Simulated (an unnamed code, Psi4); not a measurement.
Approach curve of the dimer CH2O ··· Na+ (SMILES C=O and [Na+]) (charge +1). Monomers: optimised at B3LYP-D3(BJ) (def2-TZVP), held rigid. Orientation: lowest of the rigid-body minima from ten starts at GFN2-xTB (searched outside a hard wall at short contacts). The monomers approach along the line of their centres of mass (distance R); nothing else relaxes. The shortest distances reach bonding range, where SAPT0 and rigid monomers are unreliable.

Levels: PBE/def2-TZVP, counterpoise-corrected (Psi4); PBE-D3(BJ)/def2-TZVP, counterpoise-corrected (Psi4); M06-2X/def2-TZVP, counterpoise-corrected (Psi4); CCSD(T)/aug-cc-pVTZ = CCSD(T) on RHF/aug-cc-pVTZ, frozen orbitals C 1 H 0 Na 1 O 1, counterpoise-corrected (unnamed code).

Interaction energies in kJ/mol; the last columns give the difference from CCSD(T):

```json
[
 {"R / Å": "2.72", "PBE/def2-TZVP": "-99.86", "PBE-D3(BJ)/def2-TZVP": "-102.09", "M06-2X/def2-TZVP": "-108.36", "CCSD(T)/aug-cc-pVTZ": "-97.32", "PBE/def2-TZVP − CCSD(T)/aug-cc-pVTZ": "-2.54", "PBE-D3(BJ)/def2-TZVP − CCSD(T)/aug-cc-pVTZ": "-4.77", "M06-2X/def2-TZVP − CCSD(T)/aug-cc-pVTZ": "-11.04"},
 {"R / Å": "2.84", "PBE/def2-TZVP": "-100.58", "PBE-D3(BJ)/def2-TZVP": "-102.72", "M06-2X/def2-TZVP": "-107.50", "CCSD(T)/aug-cc-pVTZ": "-98.98", "PBE/def2-TZVP − CCSD(T)/aug-cc-pVTZ": "-1.61", "PBE-D3(BJ)/def2-TZVP − CCSD(T)/aug-cc-pVTZ": "-3.75", "M06-2X/def2-TZVP − CCSD(T)/aug-cc-pVTZ": "-8.53"},
 {"R / Å": "3.06", "PBE/def2-TZVP": "-93.15", "PBE-D3(BJ)/def2-TZVP": "-95.18", "M06-2X/def2-TZVP": "-98.28", "CCSD(T)/aug-cc-pVTZ": "-92.54", "PBE/def2-TZVP − CCSD(T)/aug-cc-pVTZ": "-0.62", "PBE-D3(BJ)/def2-TZVP − CCSD(T)/aug-cc-pVTZ": "-2.64", "M06-2X/def2-TZVP − CCSD(T)/aug-cc-pVTZ": "-5.74"},
 {"R / Å": "3.41", "PBE/def2-TZVP": "-75.48", "PBE-D3(BJ)/def2-TZVP": "-78.79", "M06-2X/def2-TZVP": "-79.64", "CCSD(T)/aug-cc-pVTZ": "-75.71", "PBE/def2-TZVP − CCSD(T)/aug-cc-pVTZ": "0.23", "PBE-D3(BJ)/def2-TZVP − CCSD(T)/aug-cc-pVTZ": "-3.08", "M06-2X/def2-TZVP − CCSD(T)/aug-cc-pVTZ": "-3.94"},
 {"R / Å": "3.67", "PBE/def2-TZVP": "-63.48", "PBE-D3(BJ)/def2-TZVP": "-66.82", "M06-2X/def2-TZVP": "-67.38", "CCSD(T)/aug-cc-pVTZ": "-64.18", "PBE/def2-TZVP − CCSD(T)/aug-cc-pVTZ": "0.70", "PBE-D3(BJ)/def2-TZVP − CCSD(T)/aug-cc-pVTZ": "-2.64", "M06-2X/def2-TZVP − CCSD(T)/aug-cc-pVTZ": "-3.20"},
 {"R / Å": "4.16", "PBE/def2-TZVP": "-46.37", "PBE-D3(BJ)/def2-TZVP": "-48.78", "M06-2X/def2-TZVP": "-49.72", "CCSD(T)/aug-cc-pVTZ": "-47.74", "PBE/def2-TZVP − CCSD(T)/aug-cc-pVTZ": "1.37", "PBE-D3(BJ)/def2-TZVP − CCSD(T)/aug-cc-pVTZ": "-1.05", "M06-2X/def2-TZVP − CCSD(T)/aug-cc-pVTZ": "-1.98"},
 {"R / Å": "4.86", "PBE/def2-TZVP": "-31.54", "PBE-D3(BJ)/def2-TZVP": "-32.82", "M06-2X/def2-TZVP": "-34.20", "CCSD(T)/aug-cc-pVTZ": "-33.19", "PBE/def2-TZVP − CCSD(T)/aug-cc-pVTZ": "1.65", "PBE-D3(BJ)/def2-TZVP − CCSD(T)/aug-cc-pVTZ": "0.38", "M06-2X/def2-TZVP − CCSD(T)/aug-cc-pVTZ": "-1.01"},
 {"R / Å": "5.97", "PBE/def2-TZVP": "-19.58", "PBE-D3(BJ)/def2-TZVP": "-19.98", "M06-2X/def2-TZVP": "-21.50", "CCSD(T)/aug-cc-pVTZ": "-20.96", "PBE/def2-TZVP − CCSD(T)/aug-cc-pVTZ": "1.39", "PBE-D3(BJ)/def2-TZVP − CCSD(T)/aug-cc-pVTZ": "0.98", "M06-2X/def2-TZVP − CCSD(T)/aug-cc-pVTZ": "-0.54"},
 {"R / Å": "7.20", "PBE/def2-TZVP": "-12.98", "PBE-D3(BJ)/def2-TZVP": "-13.11", "M06-2X/def2-TZVP": "-14.37", "CCSD(T)/aug-cc-pVTZ": "-14.00", "PBE/def2-TZVP − CCSD(T)/aug-cc-pVTZ": "1.02", "PBE-D3(BJ)/def2-TZVP − CCSD(T)/aug-cc-pVTZ": "0.89", "M06-2X/def2-TZVP − CCSD(T)/aug-cc-pVTZ": "-0.37"}
]
```

PBE/def2-TZVP is furthest from CCSD(T)/aug-cc-pVTZ at 2.72 (-2.54 kJ/mol, below); its mean absolute difference over the points is 1.23 kJ/mol.

PBE-D3(BJ)/def2-TZVP is furthest from CCSD(T)/aug-cc-pVTZ at 2.72 (-4.77 kJ/mol, below); its mean absolute difference over the points is 2.24 kJ/mol.

M06-2X/def2-TZVP is furthest from CCSD(T)/aug-cc-pVTZ at 2.72 (-11.04 kJ/mol, below); its mean absolute difference over the points is 4.04 kJ/mol.
